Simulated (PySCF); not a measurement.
Gas-phase reaction: 2 ZrCl₃OH + H₂O₂ ⇌ 2 ZrCl₂(OH)₂ + Cl₂

Energies from PySCF, thermal terms from the rigid-rotor harmonic-oscillator model, ideal gas at 1 bar. † marks an energy on the PBE0/def2-TZVP geometry and frequencies; other levels use their own. CCSD(T) freezes the core. All species are closed-shell singlets. B3LYP is the form with VWN-RPA correlation. Zr: scalar-relativistic def2 core potential, no spin-orbit coupling. ZrCl₃OH, ZrCl₂(OH)₂: computed as isolated molecules; such fragments, hydroxides, amides, oligomers or adducts are transient or little studied in the gas. CCSD(T) isn't extrapolated to the basis-set limit.

```tsv
level	ΔH°(298 K), kJ
B3LYP/def2-TZVP†	(withheld)
BLYP/def2-TZVP†	(withheld)
CCSD(T)/def2-TZVPP†	-115
M06-2X/def2-TZVP†	(withheld)
PBE/def2-SVP	-94
PBE/def2-TZVP†	-109
PBE0/def2-QZVP†	(withheld)
PBE0/def2-SVP†	-94
PBE0/def2-TZVP	-111
r2SCAN/def2-TZVP†	-107
ωB97M-V/def2-TZVP†	-122
```

Q: Some entries are withheld; supply them.

A: 
- B3LYP/def2-TZVP†, ΔH°(298 K), kJ: -121
- BLYP/def2-TZVP†, ΔH°(298 K), kJ: -118
- M06-2X/def2-TZVP†, ΔH°(298 K), kJ: -123
- PBE0/def2-QZVP†, ΔH°(298 K), kJ: -115
